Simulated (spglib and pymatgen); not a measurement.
# Sc₃SnB in Pm-3m

Space group Pm-3m (No. 221); a = b = c = 4.654 Å, α = β = γ = 90.00°

```
atom  site  symmetry       x       y       z
----  ----  --------  ------  ------  ------
Sc      3c    4/mm.m  0.0000  0.5000  0.5000
Sn      1a      m-3m  0.0000  0.0000  0.0000
B       1b      m-3m  0.5000  0.5000  0.5000
```

The cell is strained by -2 % along [010]; perpendicular directions and fractional coordinates are kept.

Problem. What space group results, and how do the sites split?

Solution. Tetragonal, point group 4/mmm (order 16, from 48), Pearson symbol tP5. Geometry alone; nothing is said of energy. Sites in one of the equivalent settings:

Space group P4/mmm (No. 123); a = 4.654 Å, b = 4.654 Å, c = 4.561 Å, α = 90.00°, β = 90.00°, γ = 90.00°

```
atom  site  symmetry       x       y       z
----  ----  --------  ------  ------  ------
Sc      1c     4/mmm  0.5000  0.5000  0.0000
Sc      2e      mmm.  0.0000  0.5000  0.5000
Sn      1a     4/mmm  0.0000  0.0000  0.0000
B       1d     4/mmm  0.5000  0.5000  0.5000
```

The structure is the DFT-relaxed one (GGA, GGA+U or r2SCAN) of Materials Project entry mp-10139. Worked out with spglib and pymatgen to 0.01 Å.
